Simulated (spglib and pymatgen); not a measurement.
```cif
data_B8Cu8O24Sr4
_chemical_formula_sum 'Sr4 Cu8 B8 O24'
_space_group_name_H-M_alt 'I4/mcm'
_space_group_IT_number 140
_space_group_name_Hall '-I 4 2c'
_cell_length_a 9.10057
_cell_length_b 9.10057
_cell_length_c 6.85584
_cell_angle_alpha 90.000
_cell_angle_beta 90.000
_cell_angle_gamma 90.000
loop_
_atom_site_label
_atom_site_type_symbol
_atom_site_symmetry_multiplicity
_atom_site_Wyckoff_symbol
_atom_site_fract_x
_atom_site_fract_y
_atom_site_fract_z
_atom_site_occupancy
Sr1 Sr 4 a 0.00000 0.00000 0.25000 1
Cu1 Cu 8 h 0.38290 0.11710 0.00000 1
B1 B 8 h 0.20170 0.29830 0.00000 1
O1 O 16 k 0.16910 0.14910 0.00000 1
O2 O 8 h 0.09520 0.40480 0.00000 1
```

List the strongest reflections for Mo Kα radiation (λ = 0.71073 Å).

Simulated powder pattern, Mo Kα, λ = 0.71073 Å (kinematic, ideal powder, no thermal factors, no anomalous dispersion; the 30 strongest lines at most, above 1 %, up to 2θ = 45°):

| 2θ (°) | d (Å) | I/Imax (%) | hkl |
|---|---|---|---|
| 8.96 | 4.550 | 22 | (200) |
| 11.66 | 3.500 | 48 | (211) |
| 11.90 | 3.428 | 37 | (002) |
| 12.68 | 3.218 | 28 | (220) |
| 13.49 | 3.025 | 100 | (112) |
| 14.19 | 2.878 | 47 | (310) |
| 14.92 | 2.738 | 29 | (202) |
| 17.26 | 2.369 | 21 | (321) |
| 17.43 | 2.346 | 6.9 | (222) |
| 17.97 | 2.275 | 9.3 | (400) |
| 18.56 | 2.204 | 8.0 | (312) |
| 20.11 | 2.035 | 7.7 | (420) |
| 20.55 | 1.993 | 12 | (213) |
| 21.61 | 1.896 | 76 | (402) |
| 22.54 | 1.818 | 7.4 | (332) |
| 22.97 | 1.785 | 35 | (510) |
| 23.43 | 1.750 | 15 | (422) |
| 23.93 | 1.714 | 19 | (004) |
| 24.22 | 1.694 | 8.9 | (323) |
| 25.52 | 1.609 | 20 | (440) |
| 27.93 | 1.473 | 15 | (314) |
| 28.14 | 1.462 | 10 | (611) |
| 28.98 | 1.420 | 22 | (532) |
| 31.07 | 1.327 | 9.6 | (622) |
| 33.41 | 1.236 | 20 | (514) |
| 34.31 | 1.205 | 19 | (552)+(712) |
| 35.27 | 1.173 | 13 | (444) |
| 40.73 | 1.021 | 8.3 | (406) |
| 42.73 | 0.975 | 9.0 | (842) |
| 43.24 | 0.964 | 10 | (912)+(635) |

The structure is the DFT-relaxed one (GGA, GGA+U or r2SCAN) of Materials Project entry mp-558472. (spglib and pymatgen; tolerance 0.01 Å.)
